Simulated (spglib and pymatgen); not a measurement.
## LiDyGe in P-62m

Space group P-62m (No. 189); a = 7.041 Å, b = 7.041 Å, c = 4.228 Å, α = 90.00°, β = 90.00°, γ = 120.00°

```tsv
atom	site	symmetry	x	y	z
Li	3g	m2m	0.7665	0.7665	0.5000
Dy	3f	m2m	0.0000	0.5765	0.0000
Ge	1a	-62m	0.0000	0.0000	0.0000
Ge	2d	-6..	0.3333	0.6667	0.5000
```

In the conventional cell, repeated periodically, the Dy atom at (0.0000, 0.5765, 0.0000) of the first cell is replaced by Sc; no atom relaxes.

**Question.** What space group results, and how do the sites split?

**Answer.** Orthorhombic, point group mm2 (order 4, from 12), Pearson symbol oS18. Geometry alone; nothing is said of energy. Sites in one of the equivalent settings:

Space group Amm2 (No. 38); a = 4.228 Å, b = 12.195 Å, c = 7.041 Å, α = β = γ = 90.00°

| atom | site | symmetry | x | y | z |
|---|---|---|---|---|---|
| Li | 4e | m.. | 0.5000 | 0.3832 | 0.3832 |
| Li | 2b | mm2 | 0.5000 | 0.5000 | 0.7335 |
| Dy | 4d | m.. | 0.0000 | 0.2118 | 0.2118 |
| Sc | 2a | mm2 | 0.0000 | 0.0000 | 0.5765 |
| Ge | 2a | mm2 | 0.0000 | 0.0000 | 0.0000 |
| Ge | 4e | m.. | 0.5000 | 0.1667 | 0.5000 |

Structure: Materials Project mp-1079394, relaxed with DFT. Worked out with spglib and pymatgen to 0.01 Å.
